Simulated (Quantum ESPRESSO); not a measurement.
Output of a Quantum ESPRESSO run (abridged):

```
     file Co.pbe-n-rrkjus_psl.1.0.0.UPF: wavefunction(s)  3D renormalized
     Message from routine setup:
     using ibrav=0 with symmetry is DISCOURAGED, use correct ibrav instead
     G-vector sticks info
     --------------------
     sticks:   dense  smooth     PW     G-vecs:    dense   smooth      PW
     Sum        1669    1109    325                51219    27825    4385

     bravais-lattice index     =            0
     lattice parameter (alat)  =       8.3583  a.u.
     unit-cell volume          =     583.9144 (a.u.)^3
     number of atoms/cell      =            8
     number of atomic types    =            2
     number of electrons       =        52.00
     number of Kohn-Sham states=           31
     kinetic-energy cutoff     =      50.0000  Ry
     charge density cutoff     =     300.0000  Ry
     scf convergence threshold =      1.0E-10
     mixing beta               =       0.7000
     number of iterations used =            8  plain     mixing
     Exchange-correlation= PBE
                           (   1   4   3   4   0   0   0)

     crystal axes: (cart. coord. in units of alat)
               a(1) = (   1.000000   0.000000   0.000000 )
               a(2) = (   0.000000   1.000000   0.000000 )
               a(3) = (   0.000000   0.000000   1.000000 )

     reciprocal axes: (cart. coord. in units 2 pi/alat)
               b(1) = (  1.000000  0.000000  0.000000 )
               b(2) = (  0.000000  1.000000  0.000000 )
               b(3) = (  0.000000  0.000000  1.000000 )

     ./Co.pbe-n-rrkjus_psl.1.0.0.UPF
     Pseudo is Ultrasoft + core correction, Zval =  9.0
     Using radial grid of 1193 points,  6 beta functions with:
     Q(r) pseudized with 0 coefficients

     ./Si.pbe-n-rrkjus_psl.1.0.0.UPF
     Pseudo is Ultrasoft + core correction, Zval =  4.0
     Using radial grid of 1141 points,  6 beta functions with:
     Q(r) pseudized with 0 coefficients

     atomic species   valence    mass     pseudopotential
     Co                9.00    58.93320     Co( 1.00)
     Si                4.00    28.08500     Si( 1.00)

     12 Sym. Ops. (no inversion) found ( 9 have fractional translation)

   Cartesian axes

     site n.     atom                  positions (alat units)
         1        Co     tau(   1) = (   0.8541000   0.6459000   0.3541000  )
         2        Co     tau(   2) = (   0.6459000   0.3541000   0.8541000  )
         3        Co     tau(   3) = (   0.3541000   0.8541000   0.6459000  )
         4        Co     tau(   4) = (   0.1459000   0.1459000   0.1459000  )
         5        Si     tau(   5) = (   0.1565400   0.3434600   0.6565400  )
         6        Si     tau(   6) = (   0.3434600   0.6565400   0.1565400  )
         7        Si     tau(   7) = (   0.6565400   0.1565400   0.3434600  )
         8        Si     tau(   8) = (   0.8434600   0.8434600   0.8434600  )

     number of k points=    45  Gaussian smearing, width (Ry)=  0.0200
                       cart. coord. in units 2pi/alat
        k(    1) = (   0.0000000   0.0000000   0.0000000), wk =   0.0027435
        k(    2) = (   0.0000000   0.0000000   0.1111111), wk =   0.0164609
        k(    3) = (   0.0000000   0.0000000   0.2222222), wk =   0.0164609
   [... 42 lines left out ...]

     Dense  grid:    51219 G-vectors     FFT dimensions: (  48,  48,  48)

     Smooth grid:    27825 G-vectors     FFT dimensions: (  40,  40,  40)

     Initial potential from superposition of free atoms

     starting charge      51.9967, renormalised to      52.0000

     Self-consistent Calculation

     iteration #  1     ecut=    50.00 Ry     beta= 0.70
     Davidson diagonalization with overlap
     ethr =  1.00E-02,  avg # of iterations =  2.0

     total energy              =    -349.82201831 Ry
     estimated scf accuracy    <       1.01238362 Ry

     iteration #  2     ecut=    50.00 Ry     beta= 0.70
     Davidson diagonalization with overlap
     ethr =  1.95E-03,  avg # of iterations =  6.0

     total energy              =    -349.26132176 Ry
     estimated scf accuracy    <      13.31794041 Ry

     iteration #  3     ecut=    50.00 Ry     beta= 0.70
     Davidson diagonalization with overlap
     ethr =  1.95E-03,  avg # of iterations =  3.8

     total energy              =    -350.45228930 Ry
     estimated scf accuracy    <       0.28244207 Ry

   [... 13 blocks of this kind left out ...]

     iteration # 17     ecut=    50.00 Ry     beta= 0.70
     Davidson diagonalization with overlap
     ethr =  3.37E-13,  avg # of iterations =  6.1

     total energy              =    -350.59796465 Ry
     estimated scf accuracy    <          1.5E-10 Ry

     iteration # 18     ecut=    50.00 Ry     beta= 0.70
     Davidson diagonalization with overlap
     ethr =  2.79E-13,  avg # of iterations =  1.1

     End of self-consistent calculation

          k = 0.0000 0.0000 0.0000 (  3431 PWs)   bands (ev):

     0.6305   6.1544   6.1544   6.1544   8.8357   8.8357   8.8357  10.5979
    10.5979  10.5979  11.2797  11.3003  11.3003  11.6651  11.6651  11.6651
    12.0849  12.0849  12.0849  13.4907  13.4907  13.4907  13.6286  13.6286
    14.4059  14.4059  14.4059  16.9299  16.9299  16.9299  17.3245

          k = 0.0000 0.0000 0.1111 (  3491 PWs)   bands (ev):

     0.7225   5.4549   6.2139   6.6715   8.4376   8.8914   9.3698  10.0549
    10.3857  11.1067  11.1771  11.3202  11.4614  11.6291  11.6639  11.6734
    12.0018  12.0703  12.2714  13.3876  13.3900  13.6062  13.6323  13.6379
    14.2381  14.3685  14.6583  16.4882  16.6289  16.9338  16.9931

   [... 43 blocks of this kind left out ...]

     the Fermi energy is    14.5110 ev

!    total energy              =    -350.59796465 Ry
     estimated scf accuracy    <          1.6E-11 Ry
     smearing contrib. (-TS)   =      -0.00592433 Ry
     internal energy E=F+TS    =    -350.59204031 Ry

     The total energy is F=E-TS. E is the sum of the following terms:
     one-electron contribution =     -13.72269936 Ry
     hartree contribution      =      70.65200198 Ry
     xc contribution           =    -156.36032312 Ry
     ewald contribution        =    -251.16101981 Ry

     convergence has been achieved in  18 iterations

     Forces acting on atoms (cartesian axes, Ry/au):

     atom    1 type  1   force =     0.00081691   -0.00081691    0.00081691
     atom    2 type  1   force =    -0.00081691    0.00081691    0.00081691
     atom    3 type  1   force =     0.00081691    0.00081691   -0.00081691
     atom    4 type  1   force =    -0.00081691   -0.00081691   -0.00081691
     atom    5 type  2   force =     0.00026691   -0.00026691    0.00026691
     atom    6 type  2   force =    -0.00026691    0.00026691    0.00026691
     atom    7 type  2   force =     0.00026691    0.00026691   -0.00026691
     atom    8 type  2   force =    -0.00026691   -0.00026691   -0.00026691

     Total force =     0.002977     Total SCF correction =     0.000001

          total   stress  (Ry/bohr**3)                   (kbar)     P=        8.08
   0.00005495   0.00000000   0.00000000            8.08        0.00        0.00
   0.00000000   0.00005495   0.00000000            0.00        8.08        0.00
   0.00000000   0.00000000   0.00005495            0.00        0.00        8.08

   JOB DONE.
```

What input produced this log?

Other spellings and defaults could give the same log, and not every line can be read from it. The input that was run (DFT, PBE, plane waves, PSlibrary ultrasoft (PBE) pseudopotentials):

```fortran
&CONTROL
 calculation = 'scf'
 prefix = 'run'
 outdir = './tmp/'
 pseudo_dir = './'
 tprnfor = .true.
 tstress = .true.
/
&SYSTEM
 ibrav = 0
 nat = 8
 ntyp = 2
 ecutwfc = 50
 ecutrho = 300
 occupations = 'smearing'
 smearing = 'gauss'
 degauss = 0.019992
/
&ELECTRONS
 conv_thr = 1e-10
/
ATOMIC_SPECIES
Co    58.9332  Co.pbe-n-rrkjus_psl.1.0.0.UPF
Si    28.0850  Si.pbe-n-rrkjus_psl.1.0.0.UPF
ATOMIC_POSITIONS {crystal}
Co    0.854100000    0.645900000    0.354100000
Co    0.645900000    0.354100000    0.854100000
Co    0.354100000    0.854100000    0.645900000
Co    0.145900000    0.145900000    0.145900000
Si    0.156540000    0.343460000    0.656540000
Si    0.343460000    0.656540000    0.156540000
Si    0.656540000    0.156540000    0.343460000
Si    0.843460000    0.843460000    0.843460000
K_POINTS {automatic}
9 9 9  0 0 0
CELL_PARAMETERS {angstrom}
   4.423006000     0.000000000     0.000000000
   0.000000000     4.423006000     0.000000000
   0.000000000     0.000000000     4.423006000
```

The starting cell comes from a database of computed structures (which also holds hypothetical and non-ambient phases and stackings), without a prior relaxation at this level. Its lattice was rescaled by a random factor within 2.5 % of one. Spin polarisation is off.
